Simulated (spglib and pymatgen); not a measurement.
# Sr2Nb2O7 in Cmc2₁

Space group Cmc2₁ (No. 36); a = 3.992 Å, b = 27.002 Å, c = 5.766 Å, α = β = γ = 90.00°

```json
[
 {"atom": "Sr", "site": "4a", "symmetry": "m..", "x": "0.0000", "y": "0.7077", "z": "0.0383"},
 {"atom": "Sr", "site": "4a", "symmetry": "m..", "x": "0.0000", "y": "0.5514", "z": "0.4709"},
 {"atom": "Nb", "site": "4a", "symmetry": "m..", "x": "0.0000", "y": "0.1618", "z": "0.5026"},
 {"atom": "Nb", "site": "4a", "symmetry": "m..", "x": "0.0000", "y": "0.0582", "z": "0.9711"},
 {"atom": "O", "site": "4a", "symmetry": "m..", "x": "0.0000", "y": "0.4517", "z": "0.4433"},
 {"atom": "O", "site": "4a", "symmetry": "m..", "x": "0.0000", "y": "0.0921", "z": "0.6633"},
 {"atom": "O", "site": "4a", "symmetry": "m..", "x": "0.0000", "y": "0.1998", "z": "0.7677"},
 {"atom": "O", "site": "4a", "symmetry": "m..", "x": "0.0000", "y": "0.2153", "z": "0.2908"},
 {"atom": "O", "site": "4a", "symmetry": "m..", "x": "0.0000", "y": "0.0082", "z": "0.2228"},
 {"atom": "O", "site": "4a", "symmetry": "m..", "x": "0.0000", "y": "0.1116", "z": "0.1726"},
 {"atom": "O", "site": "4a", "symmetry": "m..", "x": "0.0000", "y": "0.6506", "z": "0.4665"}
]
```

**Question.** Generate every atomic position in the conventional cell.

**Answer.** 44 atoms, in fractional coordinates:

| atom | x | y | z |
|---|---|---|---|
| Sr | 0.0000 | 0.2923 | 0.5383 |
| Sr | 0.0000 | 0.7077 | 0.0383 |
| Sr | 0.5000 | 0.2077 | 0.0383 |
| Sr | 0.5000 | 0.7923 | 0.5383 |
| Sr | 0.0000 | 0.4486 | 0.9709 |
| Sr | 0.0000 | 0.5514 | 0.4709 |
| Sr | 0.5000 | 0.0514 | 0.4709 |
| Sr | 0.5000 | 0.9486 | 0.9709 |
| Nb | 0.0000 | 0.1618 | 0.5026 |
| Nb | 0.0000 | 0.8382 | 0.0026 |
| Nb | 0.5000 | 0.3382 | 0.0026 |
| Nb | 0.5000 | 0.6618 | 0.5026 |
| Nb | 0.0000 | 0.0582 | 0.9711 |
| Nb | 0.0000 | 0.9418 | 0.4711 |
| Nb | 0.5000 | 0.4418 | 0.4711 |
| Nb | 0.5000 | 0.5582 | 0.9711 |
| O | 0.0000 | 0.4517 | 0.4433 |
| O | 0.0000 | 0.5483 | 0.9433 |
| O | 0.5000 | 0.0483 | 0.9433 |
| O | 0.5000 | 0.9517 | 0.4433 |
| O | 0.0000 | 0.0921 | 0.6633 |
| O | 0.0000 | 0.9079 | 0.1633 |
| O | 0.5000 | 0.4079 | 0.1633 |
| O | 0.5000 | 0.5921 | 0.6633 |
| O | 0.0000 | 0.1998 | 0.7677 |
| O | 0.0000 | 0.8002 | 0.2677 |
| O | 0.5000 | 0.3002 | 0.2677 |
| O | 0.5000 | 0.6998 | 0.7677 |
| O | 0.0000 | 0.2153 | 0.2908 |
| O | 0.0000 | 0.7847 | 0.7908 |
| O | 0.5000 | 0.2847 | 0.7908 |
| O | 0.5000 | 0.7153 | 0.2908 |
| O | 0.0000 | 0.0082 | 0.2228 |
| O | 0.0000 | 0.9918 | 0.7228 |
| O | 0.5000 | 0.4918 | 0.7228 |
| O | 0.5000 | 0.5082 | 0.2228 |
| O | 0.0000 | 0.1116 | 0.1726 |
| O | 0.0000 | 0.8884 | 0.6726 |
| O | 0.5000 | 0.3884 | 0.6726 |
| O | 0.5000 | 0.6116 | 0.1726 |
| O | 0.0000 | 0.3494 | 0.9665 |
| O | 0.0000 | 0.6506 | 0.4665 |
| O | 0.5000 | 0.1506 | 0.4665 |
| O | 0.5000 | 0.8494 | 0.9665 |

Coordinates from mp-3870 of the Materials Project (computed, not measured). Worked out with spglib and pymatgen to 0.01 Å.
